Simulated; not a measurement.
Input (FCI/STO-3G):

Input for the program:
```yaml
crystal:
  periodic: [false, false, false]
  atoms:
    - {symbol: Cl, position_ang: [-0.54221995, -1.76617131, 0.01326095]}
    - {symbol: Ge, position_ang: [0.51640954, 0.00111244, -0.00070279]}
    - {symbol: Cl, position_ang: [-0.54985823, 1.76381879, -0.01177471]}
    - {symbol: H, position_ang: [2.04022379, 0.00439500, -0.00277659]}
basis:
  gaussian:
    orbitals: STO-3G
total_charge: 1
magnetization: {spin_polarized: false}
correlation: {method: fci, electrons: outside_noble_gas}
```

Output:

```
WARN dft: RAYON_NUM_THREADS=1 ignored (pool sized by the plan → 1); use --threads N
Functional definition: HF
integrals: 0.01 GiB planned
574 factors; integrals over basis functions are off by at most 3.2e-8 eV
mean field: 0.16 GiB planned
mean field evaluation 1: about -80578.7700 eV, gradient 2.2e1 eV
mean field evaluation 2: about -80578.7835 eV, gradient 2.2e1 eV
mean field evaluation 4: about -80581.8806 eV, gradient 1.1e0 eV
mean field evaluation 8: about -80581.8916 eV, gradient 1.5e-6 eV
mean field -80581.89156271 eV, -2961.3298945617 hartree, gradient 4.1e-6 eV, S^2 0.000000; 0 other end points of the search recorded, 0 dependent functions left out
24 core orbitals not correlated, not the lowest: weight in the atoms' cores, before any rotation towards them, 0.946 or more for the frozen orbitals, at most 0.043 for the correlated occupied ones
reference -80581.89156271 eV, -2961.3298945617 hartree; 9, 9 occupied and 4, 4 virtual orbitals, 574 factors
configuration interaction: 0.07 GiB planned
state -80583.73401713 eV, -2961.3976035126 hartree
Total energy: -80583.73401713 eV, -2961.3976035126 hartree
```
